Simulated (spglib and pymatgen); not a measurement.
DyOs2: hexagonal, a = 5.2681 Å, b = 5.2681 Å, c = 8.9209 Å, α = 90.00°, β = 90.00°, γ = 120.00°.

Compute d for (3 -2 1) and (132) and their interplanar angle.

d(3 -2 1) = 1.693 Å, d(132) = 1.217 Å, angle between normals 84.2°; both lie in the zone [-7 -5 11].

Compute d for (-1 3 1) and (1 -2 3) and their interplanar angle.

d(-1 3 1) = 1.693 Å, d(1 -2 3) = 1.972 Å, angle between normals 126.6°; both lie in the zone [11 4 -1].

Compute d for (210) and (100) and their interplanar angle.

d(210) = 1.724 Å, d(100) = 4.562 Å, angle between normals 19.1°; both lie in the zone [0 0 -1].

Coordinates from mp-1102508 of the Materials Project (computed, not measured). Worked out with spglib and pymatgen to 0.01 Å.
